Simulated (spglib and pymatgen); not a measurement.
## Cs2RbTbCl6: one structure

This cell was written in a non-standard basis with a shifted origin.

```
CELL_PARAMETERS angstrom
     -5.79678    -5.79678     0.00000
     -5.79678   -11.59356    -5.79678
      5.79678     0.00000     5.79678
ATOMIC_POSITIONS crystal
  Cl 0.10124 0.67791 0.40565
  Cl 0.64346 0.67791 0.40565
  Cl 0.10124 0.67791 0.86343
  Cl 0.18568 0.13569 0.86343
  Cl 0.18568 0.13569 0.40565
  Cl 0.64346 0.13569 0.86343
  Cs 0.64346 0.15680 0.38454
  Cs 0.64346 0.65680 0.88454
  Rb 0.64346 0.40680 0.13454
  Tb 0.64346 0.90680 0.63454
```

**Question.** Determine the space group and list the independent atoms.

**Answer.** Cubic, point group m-3m, Pearson symbol cF40; the primitive cell holds 10 atoms. Sites, in one of the equivalent choices of origin:

Space group Fm-3m (No. 225); a = 11.5936 Å, b = 11.5936 Å, c = 11.5936 Å, α = 90.00°, β = 90.00°, γ = 90.00°

| atom | site | symmetry | x | y | z |
|---|---|---|---|---|---|
| Cs | 8c | -43m | 0.2500 | 0.2500 | 0.2500 |
| Rb | 4b | m-3m | 0.5000 | 0.5000 | 0.5000 |
| Tb | 4a | m-3m | 0.0000 | 0.0000 | 0.0000 |
| Cl | 24e | 4m.m | 0.0000 | 0.0000 | 0.2289 |

Coordinates from mp-1112115 of the Materials Project (computed, not measured). (spglib and pymatgen; tolerance 0.01 Å.)
